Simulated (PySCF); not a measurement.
Gas-phase reaction: GaNH2 + 4 NH → GaH3.NH3 + 2 N2

Computed with PySCF (xtb for GFN2) and rigid-rotor harmonic-oscillator thermochemistry at 1 bar. † marks an energy on the PBE0/def2-TZVP geometry and frequencies; other levels use their own. MP2 freezes the core. Open shells (unrestricted): NH (multiplicity 3); the rest are closed-shell singlets. GFN2 has no spin-polarisation term. Ga: all electrons, no relativistic terms. Adducts (GaH3.NH3) have no counterpoise correction, and HF, PBE, BLYP, B3LYP and PBE0 lack dispersion. GaNH2, GaH3.NH3: computed as isolated molecules; such fragments, hydroxides, amides, oligomers or adducts are transient or little studied in the gas. MP2 isn't extrapolated to the basis-set limit.

| level | ΔH°(298 K), kJ |
|---|---|
| BLYP/def2-TZVP† | ? |
| GFN2-xTB | ? |
| MP2/def2-SVP† | -1591 |
| PBE/def2-SVP | -1560 |
| PBE0/def2-SVP† | -1471 |

Problem. What belongs in the gaps?

Solution. 
- BLYP/def2-TZVP†, ΔH°(298 K), kJ: -1473
- GFN2-xTB, ΔH°(298 K), kJ: -1889
